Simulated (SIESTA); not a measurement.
## Input and output of a self-consistent single point for CdIn (P1, 2 atoms in the cell) (SIESTA)

Method: GGA PBEsol, numerical atomic orbitals DZP, PseudoDojo PBEsol standard norm-conserving potentials (rewritten from UPF to PSML) (SIESTA).

This input was run:

```
# files in the folder: Cd.psml In.psml (PseudoDojo PBEsol standard)
SystemName  CdIn
SystemLabel siesta

NumberOfAtoms                2
NumberOfSpecies              2
%block ChemicalSpeciesLabel
  1 48 Cd
  2 49 In
%endblock ChemicalSpeciesLabel
LatticeConstant              1.0 Bohr
%block LatticeVectors
     5.933947901    0.000000000    0.000000000
    -2.966973951    5.138949569    0.000000000
     0.000000000    0.000000000   10.907215732
%endblock LatticeVectors
AtomicCoordinatesFormat      Bohr
%block AtomicCoordinatesAndAtomicSpecies
     0.041353683    0.093138322    5.356980842  1
     2.925623235    1.619843155    0.096627024  2
%endblock AtomicCoordinatesAndAtomicSpecies

XC.functional                GGA
XC.authors                   PBEsol
PAO.BasisSize                DZP
PAO.EnergyShift              0.01 Ry
MeshCutoff                   350 Ry
%block kgrid.MonkhorstPack
    8   0   0  0.0
    0   8   0  0.0
    0   0   4  0.0
%endblock kgrid.MonkhorstPack
OccupationFunction           FD
ElectronicTemperature        0.05 eV

MaxSCFIterations             150
SCF.Mixer.Method             Pulay
SCF.Mixer.Weight             0.2
SCF.Mixer.History            6
SCF.DM.Tolerance             1.0E-04
Diag.ParallelOverK           true
WriteForces                  true
```

Log, with long lists cut:

```
reinit: Reading from file input.fdf

reinit: System Name: CdIn
reinit: System Label: siesta

coor:   Atomic-coordinates input format  =     Cartesian coordinates
coor:                                            (in Bohr units)

siesta: Atomic coordinates (Bohr) and species
siesta:      0.04135   0.09314   5.35698  1        1
siesta:      2.92562   1.61984   0.09663  2        2

siesta: System type = bulk

initatomlists: Number of atoms, orbitals, and projectors:      2    37    36

siesta: ******************** Simulation parameters ****************************
redata: Spin configuration                          = none
redata: Time-Reversal Symmetry                      = T
redata: Number of Atomic Species                    =        2
redata: Mesh Cutoff                                 =   350.0000 Ry
redata: Net charge of the system                    =     0.0000 |e|
redata: Min. number of SCF Iter                     =        0
redata: Max. number of SCF Iter                     =      150
redata: SCF convergence failure will abort job
redata: SCF mix quantity                            = Hamiltonian
redata: Mix DM or H after convergence               =   F
redata: Recompute H after scf cycle                 =   F
redata: Mix DM in first SCF step                    =   T
redata: No kicks to SCF
redata: DM Mixing Weight for Kicks                  =     0.5000
redata: Require Harris convergence for SCF          =   F
redata: Harris energy tolerance for SCF             =     0.000100 eV
redata: Require DM convergence for SCF              =   T
redata: DM tolerance for SCF                        =     0.000100
redata: Require EDM convergence for SCF             =   F
redata: EDM tolerance for SCF                       =     0.001000 eV
redata: Require H convergence for SCF               =   T
redata: Hamiltonian tolerance for SCF               =     0.001000 eV
redata: Require (free) Energy convergence for SCF   =   F
redata: (free) Energy tolerance for SCF             =     0.000100 eV
redata: Using DFT-D3 dispersion                     =   F
redata: Using Saved Data (generic)                  =   F
redata: Method of Calculation                       = Diagonalization
redata: Electronic Temperature                      =   580.2259 K
redata: Number of TDED substeps                     =        3
redata: Dynamics option                             = Single-point calculation
redata: Save all siesta data in one NC              =   F
redata: ***********************************************************************

%block SCF.Mixers
  Pulay
%endblock SCF.Mixers

%block SCF.Mixer.Pulay
  # Mixing method
  method pulay
  variant stable

  # Mixing options
  weight 0.2000
  weight.linear 0.2000
  history 6
%endblock SCF.Mixer.Pulay

DM_history_depth set to one: no extrapolation allowed by default for geometry relaxation
Size of DM history Fstack: 1
Total number of electrons:    33.000000
Total ionic charge:    33.000000

* ProcessorY, Blocksize:    1  38

* Orbital distribution balance (max,min):    37    37

k-point displ. along   1 input, could be:     0.00    0.50
k-point displ. along   2 input, could be:     0.00    0.50
k-point displ. along   3 input, could be:     0.00    0.50
 Kpoints in:          160 . Kpoints trimmed:          150

siesta: k-grid: Number of k-points = 150
siesta: k-points from Monkhorst-Pack grid
siesta: k-cutoff (effective) =    11.544 Ang
siesta: k-point supercell and displacements
siesta: k-grid:     8     0     0      0.000
siesta: k-grid:     0     8     0      0.000
siesta: k-grid:     0     0     4      0.000

diag: Algorithm                                     = D&C
diag: Parallel over k                               =   F
diag: Use parallel 2D distribution                  =   F
diag: Parallel block-size                           = 38
diag: Parallel distribution                         =     1 x     1
diag: Used triangular part                          = Lower
diag: Absolute tolerance                            =  0.100E-15
diag: Orthogonalization factor                      =  0.100E-05
diag: Memory factor                                 =  1.0000

superc: Internal auxiliary supercell:     9 x     9 x     3  =     243
superc: Number of atoms, orbitals, and projectors:    486   8991   8748

                        Single-point calculation

superc: Internal auxiliary supercell:     9 x     9 x     3  =     243
superc: Number of atoms, orbitals, and projectors:    486   8991   8748

outcell: Unit cell vectors (Ang):
        3.140110    0.000000    0.000000
       -1.570055    2.719415    0.000000
        0.000000    0.000000    5.771850

outcell: Cell vector modules (Ang)   :    3.140110    3.140110    5.771850
outcell: Cell angles (23,13,12) (deg):     90.0000     90.0000    120.0000
outcell: Cell volume (Ang**3)        :     49.2873
new_DM -- step:     1
Initializing Density Matrix...

Attempting to read DM from file... Failed...
DM filled with atomic data:

InitMesh: MESH = 32 x 32 x 72 = 73728
InitMesh: Mesh cutoff (required, used) =   350.000   382.693 Ry

stepf: Fermi-Dirac step function

        iscf     Eharris(eV)        E_KS(eV)     FreeEng(eV)     dDmax    Ef(eV) dHmax(eV)
   scf:    1    -6556.943699    -6565.713489    -6565.722205  1.346459 -2.193042 14.288143
   scf:    2    -6570.782499    -6568.736864    -6568.745631  0.267352 -2.347912  5.537667
   scf:    3    -6569.611144    -6569.270543    -6569.280056  0.164376 -2.515486  1.590862
   scf:    4    -6569.375568    -6569.343092    -6569.351183  0.112719 -2.623941  0.365588
   scf:    5    -6569.330340    -6569.341353    -6569.349244  0.030980 -2.623305  0.579802
   scf:    6    -6569.349618    -6569.346703    -6569.354687  0.013655 -2.641718  0.105765
   scf:    7    -6569.343553    -6569.345761    -6569.353920  0.010299 -2.656444  0.238386
   scf:    8    -6569.344855    -6569.346296    -6569.354273  0.012183 -2.643560  0.186736
   scf:    9    -6569.346965    -6569.346825    -6569.354875  0.005226 -2.649917  0.000168
   scf:   10    -6569.346825    -6569.346825    -6569.354875  0.000013 -2.649928  0.000091

SCF Convergence by DM+H criterion
max |DM_out - DM_in|         :     0.0000128299
max |H_out - H_in|      (eV) :     0.0000911081
SCF cycle converged after 10 iterations

Using DM_out to compute the final energy and forces

siesta: E_KS(eV) =            -6569.3468

siesta: E_KS - E_eggbox =     -6569.3468

siesta: Atomic forces (eV/Ang):
     1   -0.000053    0.007730    0.137023
     2   -0.002035   -0.007227   -0.136700
   Tot   -0.002088    0.000502    0.000323
   Max    0.137023
   Res    0.079139    sqrt( Sum f_i^2 / 3N )
   Max    0.137023    constrained

Stress tensor Voigt[x,y,z,yz,xz,xy] (kbar):       30.03       29.04       26.38        0.09        0.21        0.62
(Free)E + p*V (eV/cell)    -6570.2310
Target enthalpy (eV/cell)    -6569.3549

siesta: Program's energy decomposition (eV):
siesta: Ebs     =      -929.624090
siesta: Eions   =      9045.165988
siesta: Ena     =      1101.689195
siesta: Ekin    =      2803.351035
siesta: Enl     =      -289.391534
siesta: Eso     =         0.000000
siesta: Edftu   =         0.000000
siesta: DEna    =        52.377292
siesta: DUscf   =         1.244475
siesta: DUext   =         0.000000
siesta: Ex      =     -1119.408527
siesta: Ec      =       -74.042772
siesta: Exc     =     -1193.451300
siesta: Eharris =     -6569.346825
siesta: Etot    =     -6569.346825
siesta: FreeEng =     -6569.354875

siesta: Atomic forces (eV/Ang):
siesta:      1   -0.000053    0.007730    0.137023
siesta:      2   -0.002035   -0.007227   -0.136700
siesta: ----------------------------------------
siesta:    Tot   -0.002088    0.000502    0.000323

siesta: Stress tensor (static) (eV/Ang**3):
siesta:     0.018741    0.000387    0.000129
siesta:     0.000387    0.018125    0.000056
siesta:     0.000129    0.000056    0.016463

siesta: Cell volume =         49.287341 Ang**3

siesta: Pressure (static):
siesta:                Solid            Molecule  Units
siesta:          -0.00019361         -0.00022111  Ry/Bohr**3
siesta:          -0.01777621         -0.02030169  eV/Ang**3
siesta:         -28.48063573        -32.52689419  kBar
```

The run converged in 10 iterations.

The starting cell comes from a database of computed structures (which also holds hypothetical and non-ambient phases and stackings), without a prior relaxation at this level. Its atoms were displaced at random from the sites of space group no. 187. Values carry the incompleteness of an atom-centred basis.

Cost on one core of a shared machine: roughly 40 s.
